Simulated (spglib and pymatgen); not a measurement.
Simulated powder pattern, Cu Kα, λ = 1.54184 Å (kinematic, ideal powder, no thermal factors, no anomalous dispersion; the 14 strongest lines at most, above 1 %, up to 2θ = 90°):

```json
[
 {"2θ (°)": "11.12", "I/Imax (%)": "37"},
 {"2θ (°)": "23.89", "I/Imax (%)": "100"},
 {"2θ (°)": "26.51", "I/Imax (%)": "79"},
 {"2θ (°)": "26.61", "I/Imax (%)": "79"},
 {"2θ (°)": "29.26", "I/Imax (%)": "30"},
 {"2θ (°)": "31.84", "I/Imax (%)": "33"},
 {"2θ (°)": "32.95", "I/Imax (%)": "28"},
 {"2θ (°)": "33.02", "I/Imax (%)": "31"},
 {"2θ (°)": "33.10", "I/Imax (%)": "31"},
 {"2θ (°)": "33.81", "I/Imax (%)": "58"},
 {"2θ (°)": "34.26", "I/Imax (%)": "72"},
 {"2θ (°)": "35.31", "I/Imax (%)": "26"},
 {"2θ (°)": "48.90", "I/Imax (%)": "47"},
 {"2θ (°)": "55.44", "I/Imax (%)": "31"}
]
```

Which structure gives this pattern?
A) BaBAsO5, P3₁21 (No. 152), a = b = 7.4401 Å, c = 7.2015 Å, α = β = 90.00°, γ = 120.00°
B) Ba3BPO7, P6₃mc (No. 186), a = b = 5.6001 Å, c = 14.9005 Å, α = β = 90.00°, γ = 120.00°
C) BaHf(BO3)2, R3c, hexagonal axes (No. 161), a = b = 5.1913 Å, c = 34.3990 Å, α = β = 90.00°, γ = 120.00°
D) Ba4B2N4O, Cmce (No. 64), a = 15.9079 Å, b = 7.3852 Å, c = 7.4195 Å, α = β = γ = 90.00°

D, Ba4B2N4O, Cmce (No. 64), a = 15.9079 Å, b = 7.3852 Å, c = 7.4195 Å, α = β = γ = 90.00°

Other candidates: Ba3BPO7, DFT-relaxed, Materials Project mp-554479; BaHf(BO3)2, DFT-relaxed, Materials Project mp-1105495; BaBAsO5, DFT-relaxed, Materials Project mp-9784.

Structure: Materials Project mp-553990, relaxed with DFT. (spglib and pymatgen; tolerance 0.01 Å.)
